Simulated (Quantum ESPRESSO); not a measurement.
```yaml
crystal:
  lattice:
    - [3.94197, 0.00000, 0.00000]
    - [-1.97098, 3.41385, 0.00000]
    - [0.00000, 0.00000, 6.71646]
  atoms:
    - { symbol: Ca, position: [0.66667, 0.33333, 0.18588] }
    - { symbol: Ca, position: [0.33333, 0.66667, 0.81412] }
    - { symbol: H, position: [0.66667, 0.33333, 0.84999] }
    - { symbol: H, position: [0.33333, 0.66667, 0.15001] }
    - { symbol: H, position: [0.00000, 0.00000, 0.00000] }
    - { symbol: Br, position: [0.00000, 0.00000, 0.50000] }
```
The cell was made here from a computed Materials Project entry: strained by -2 % along the unique axis and by +1 % across it, atoms relaxed (PBE without dispersion, pw.x of a modified build of Quantum ESPRESSO, symmetry kept). The parent is Ca2H3Br in P-3m1; whether this form has been observed was not checked. Stability against distortions was not tested.

A lattice sum over point charges, one formal value an element (Ca +2, H -1, Br -1), with no Sternheimer factor, costs far less than a self-consistent run. Taken along the main axis of each site's self-consistent tensor, it gives:

| site | V along that axis, point charges (a.u.) |
|---|---|
| Ca (atoms 1, 2) | 0.010 |
| Br (atom 6) | 0.006 |

Q: How do the values of a PBE PAW density (pw.x of Quantum ESPRESSO, JTH datasets) with the all-electron reconstruction of Petrilli and co-workers compare?

A: 
| site | Vzz, PAW (a.u.) | PAW over point charges |
|---|---|---|
| Ca | 0.136 | 14 |
| Br | 0.401 | 70 |
  Cores are frozen. Against all-electron runs on small test molecules, this scheme's |Vzz| missed by −5 % on Br. Ca had no test against all-electron runs.
